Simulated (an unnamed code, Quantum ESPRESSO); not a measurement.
# S on fcc sites of Ir(111): the work function of the upper face at a withheld member of a series

How the rows were computed: Quantum ESPRESSO 7.5, PBE, GBRV ultrasoft. Slabs of 3 layers, covered on the upper face; adsorbates and the top layer relax in a periodic cell, the rest is held (the clean slab relaxes both outer layers); a run under open boundaries (ESM, bc1) gives both vacuum levels. Cells of one to 9 surface sites carry the coverages, on meshes of like density; cold smearing of 0.02 Ry. The slabs take the lattice constants of the bulk relaxed by the same program. The series steps the coverage.

| coverage | work function of the upper face (eV) |
| --- | --- |
| 0 ML | 5.266 |
| 0.1111 ML | 5.208 |
| 0.1667 ML | 5.149 |
| 0.25 ML | 5.052 |
| 0.3333 ML | 5.003 |
| 0.5 ML | 4.687 |
| 0.75 ML | 4.482 |
| 1 ML | 4.409 |

To predict: What is the work function of the upper face at 0.6667 ML?

By hand: The rows at 0.5 ML and 0.75 ML give a slope of (4.482 − (4.687))/(0.75 − (0.5)) = −0.82, so a straight line gives 4.550 eV. A parabola through these and the row at 0.3333 ML gives 4.514 eV.

**The withheld run.** 4.458 eV. The line misses by +0.092 and the parabola by +0.056 eV.

**Limits.** Thin slabs, one site and one ordered pattern a coverage; no reconstruction or subsurface sites; meshes differ a little between cells.

Measured cost of this study's runs, whether or not they are used above (Quantum ESPRESSO's pw.x, PBE, 3 to 28 atoms, k-mesh 3×3×1 to 9×9×1, cutoff 40 Ry), all on 16 MPI ranks of Arm Neoverse V1, shared host:

| run | runs | wall time |
| --- | --- | --- |
| relaxation of atoms | 9 | 18 s to 27 min each |
| SCF | 9 | 9.7 s to 11 min each |
